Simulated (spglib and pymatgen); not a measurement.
Simulated powder pattern, Fe Kα, λ = 1.93735 Å (kinematic, ideal powder, no thermal factors, no anomalous dispersion; the 14 strongest lines at most, above 1 %, up to 2θ = 90°):

```tsv
2θ (°)	I/Imax (%)
29.38	8.7
36.38	16
39.20	35
39.38	22
43.43	100
44.72	52
44.87	85
65.21	23
70.10	14
70.34	26
71.05	10
73.11	16
77.26	10
89.93	16
```

To which candidate does the pattern belong?
A. TmS, Fm-3m (No. 225), a = b = c = 5.4067 Å, α = β = γ = 90.00°
B. Tm5Sb3, P6₃/mcm (No. 193), a = b = 8.8212 Å, c = 6.2064 Å, α = β = 90.00°, γ = 120.00°
C. GaSb, F-43m (No. 216), a = b = c = 6.1372 Å, α = β = γ = 90.00°
D. TmIn, Pm-3m (No. 221), a = b = c = 3.6967 Å, α = β = γ = 90.00°

B, Tm5Sb3, P6₃/mcm (No. 193), a = b = 8.8212 Å, c = 6.2064 Å, α = β = 90.00°, γ = 120.00°

Other candidates: GaSb, DFT-relaxed, Materials Project mp-1156; TmS, DFT-relaxed, Materials Project mp-1766; TmIn, DFT-relaxed, Materials Project mp-20848.

The structure is the DFT-relaxed one (GGA, GGA+U or r2SCAN) of Materials Project entry mp-972463. Analysis: spglib and pymatgen, 0.01 Å.
